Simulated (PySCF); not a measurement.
Gas-phase reaction: 2 SnBr4 + 2 SnF3 → 4 SnBr2 + 3 F2

Method: PySCF energies plus ideal-gas RRHO corrections (1 bar). † marks an energy on the PBE0/def2-TZVP geometry and frequencies. Open shells (unrestricted): SnF3 (multiplicity 2); the rest are closed-shell singlets. Sn: scalar-relativistic def2 core potential, no spin-orbit coupling. Br: all electrons, no relativistic terms. SnF3: computed as isolated molecules; such fragments, hydroxides, amides, oligomers or adducts are transient or little studied in the gas.

PBE/def2-TZVP† gives ΔH°(298 K) = 1423 kJ.

### Question
What do PBE0/def2-QZVP†, LDA/def2-TZVP†, ωB97X-V/def2-TZVP† give?

### Answer
PBE0/def2-QZVP†: 1547 kJ; LDA/def2-TZVP†: 1532 kJ; ωB97X-V/def2-TZVP†: 1593 kJ. For scale, ΔH°(298 K) is 1423 kJ at this level, 1565 kJ at ωB97M-V/def2-TZVP†, and runs from 1339 to 1709 kJ over the 16 levels computed.
